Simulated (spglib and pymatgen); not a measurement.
Data:

```yaml
crystal:
  lattice:
    - [2.36054, -4.03615, 0.00000]
    - [2.36054, 4.03615, 0.00000]
    - [0.00000, 0.00000, 7.63690]
  atoms:
    - { symbol: Cd, position: [0.15153, 0.84847, 0.00017] }
    - { symbol: Cd, position: [0.84847, 0.15153, 0.50017] }
    - { symbol: Te, position: [0.81781, 0.18219, 0.12483] }
    - { symbol: Te, position: [0.18219, 0.81781, 0.62483] }
```

**Question.** What is the symmetry of this crystal? Give space group, standard cell and sites.

**Answer.** Orthorhombic, point group mm2, Pearson symbol oS8; the primitive cell holds 4 atoms. Sites, in one of the equivalent choices of origin:

Space group Cmc2₁ (No. 36); a = 4.7211 Å, b = 8.0723 Å, c = 7.6369 Å, α = β = γ = 90.00°

```csv
atom,site,symmetry,x,y,z
Cd,4a,m..,0.0000,0.1515,0.9998
Te,4a,m..,0.0000,0.1822,0.3752
```

The structure is the DFT-relaxed one (GGA, GGA+U or r2SCAN) of Materials Project entry mp-685146. (spglib and pymatgen; tolerance 0.01 Å.)
